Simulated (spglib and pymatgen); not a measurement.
Ba$_{2}$CoSi$_{2}$O$_{7}$ in P-42₁m

Space group P-42₁m (No. 113); a = b = 8.319 Å, c = 5.486 Å, α = β = γ = 90.00°

| atom | site | symmetry | x | y | z |
|---|---|---|---|---|---|
| Ba | 4e | ..m | 0.1658 | 0.6658 | 0.0093 |
| Co | 2b | -4.. | 0.5000 | 0.5000 | 0.5000 |
| Si | 4e | ..m | 0.1363 | 0.3637 | 0.5414 |
| O | 2c | 2.mm | 0.5000 | 0.0000 | 0.3611 |
| O | 4e | ..m | 0.1391 | 0.3609 | 0.2464 |
| O | 8f | 1 | 0.0781 | 0.1958 | 0.6768 |

All Co atoms are moved by 0.15 Å along [010], the rest is kept.

**Question.** Which space group has the crystal after this change?

**Answer.** Monoclinic, point group 2 (order 2, from 8), Pearson symbol mP24. (No energy is implied.) Sites in one of the equivalent settings:

Space group P2₁ (No. 4); a = 5.486 Å, b = c = 8.319 Å, α = β = γ = 90.00°

| atom | site | symmetry | x | y | z |
|---|---|---|---|---|---|
| Ba | 2a | 1 | 0.0093 | 0.6658 | 0.5842 |
| Ba | 2a | 1 | 0.0093 | 0.3342 | 0.9158 |
| Co | 2a | 1 | 0.5000 | 0.4820 | 0.2500 |
| Si | 2a | 1 | 0.5414 | 0.3637 | 0.6137 |
| Si | 2a | 1 | 0.4586 | 0.1363 | 0.1137 |
| O | 2a | 1 | 0.3611 | 0.0000 | 0.2500 |
| O | 2a | 1 | 0.2464 | 0.3609 | 0.6109 |
| O | 2a | 1 | 0.7536 | 0.1391 | 0.1109 |
| O | 2a | 1 | 0.3232 | 0.6958 | 0.3281 |
| O | 2a | 1 | 0.6768 | 0.4219 | 0.4458 |
| O | 2a | 1 | 0.3232 | 0.3042 | 0.1719 |
| O | 2a | 1 | 0.6768 | 0.5781 | 0.0542 |

Structure: Materials Project mp-510015, relaxed with DFT. Worked out with spglib and pymatgen to 0.01 Å.
